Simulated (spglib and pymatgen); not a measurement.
# LuAgSe$_{2}$ in P2₁2₁2₁

Space group P2₁2₁2₁ (No. 19); a = 4.138 Å, b = 6.798 Å, c = 13.529 Å, α = β = γ = 90.00°

```json
[
 {"atom": "Lu", "site": "4a", "symmetry": "1", "x": "0.2268", "y": "0.2892", "z": "0.1291"},
 {"atom": "Ag", "site": "4a", "symmetry": "1", "x": "0.0076", "y": "0.7900", "z": "0.1231"},
 {"atom": "Se", "site": "4a", "symmetry": "1", "x": "0.2742", "y": "0.5844", "z": "0.2742"},
 {"atom": "Se", "site": "4a", "symmetry": "1", "x": "0.2306", "y": "0.0182", "z": "0.9719"}
]
```

All Lu atoms are moved by 0.15 Å along [001], the rest is kept.

**Question.** Which space group has the crystal after this change?

**Answer.** Monoclinic, point group 2 (order 2, from 4), Pearson symbol mP16. (No energy is implied.) Sites in one of the equivalent settings:

Space group P2₁ (No. 4); a = 4.1383 Å, b = 13.5287 Å, c = 6.7982 Å, α = 90.00°, β = 90.00°, γ = 90.00°

```json
[
 {"atom": "Lu", "site": "2a", "symmetry": "1", "x": "0.0232", "y": "0.3598", "z": "0.7108"},
 {"atom": "Lu", "site": "2a", "symmetry": "1", "x": "0.4768", "y": "0.1180", "z": "0.2108"},
 {"atom": "Ag", "site": "2a", "symmetry": "1", "x": "0.2576", "y": "0.1231", "z": "0.7100"},
 {"atom": "Ag", "site": "2a", "symmetry": "1", "x": "0.2424", "y": "0.3769", "z": "0.2100"},
 {"atom": "Se", "site": "2a", "symmetry": "1", "x": "0.4758", "y": "0.7742", "z": "0.0844"},
 {"atom": "Se", "site": "2a", "symmetry": "1", "x": "0.0242", "y": "0.7258", "z": "0.5844"},
 {"atom": "Se", "site": "2a", "symmetry": "1", "x": "0.5194", "y": "0.4719", "z": "0.5182"},
 {"atom": "Se", "site": "2a", "symmetry": "1", "x": "0.9806", "y": "0.0281", "z": "0.0182"}
]
```

The structure is the DFT-relaxed one (GGA, GGA+U or r2SCAN) of Materials Project entry mp-1189356. Worked out with spglib and pymatgen to 0.01 Å.
